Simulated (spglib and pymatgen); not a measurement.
# Li3Cr(FeO3)2: one structure

The cell below is in an arbitrary setting: basis, origin, orientation and order of atoms are not standard.

```
Li3Cr(FeO3)2
1.0
    1.09770     1.91103     7.57484
   -9.70690     1.40340     1.63738
   -5.81656    -1.68118    -2.84232
Cr Fe Li O
1 2 3 6
Direct
  0.42889   0.18496   0.63625
  0.42848   0.51875   0.96915
  0.42930   0.85117   0.30335
  0.92850   0.01687   0.47010
  0.92928   0.35305   0.80240
  0.92889   0.68496   0.13625
  0.68593   0.58548   0.06451
  0.17284   0.11909   0.54116
  0.68899   0.91472   0.40142
  0.68494   0.25083   0.73134
  0.17185   0.78444   0.20799
  0.16879   0.45520   0.87108
```

Question: Reduce this cell to its standard setting and name the space group.

Answer: Monoclinic, point group 2/m, Pearson symbol mS24; the primitive cell holds 12 atoms. Sites, in one of the equivalent choices of origin:

Space group C2/m (No. 12); a = 13.0372 Å, b = 2.9832 Å, c = 5.9865 Å, α = γ = 90.00°, β = 103.58°

```tsv
atom	site	symmetry	x	y	z
Li	2a	2/m	0.0000	0.0000	0.0000
Li	4i	m	0.1658	0.5000	0.3338
Cr	2c	2/m	0.5000	0.5000	0.5000
Fe	4i	m	0.3333	0.0000	0.1671
O	4i	m	0.1610	0.0000	0.5951
O	4i	m	0.1712	0.0000	0.0717
O	4i	m	0.4949	0.0000	0.2652
```

Structure: Materials Project mp-756692, relaxed with DFT. By spglib and pymatgen, symprec 0.01 Å.
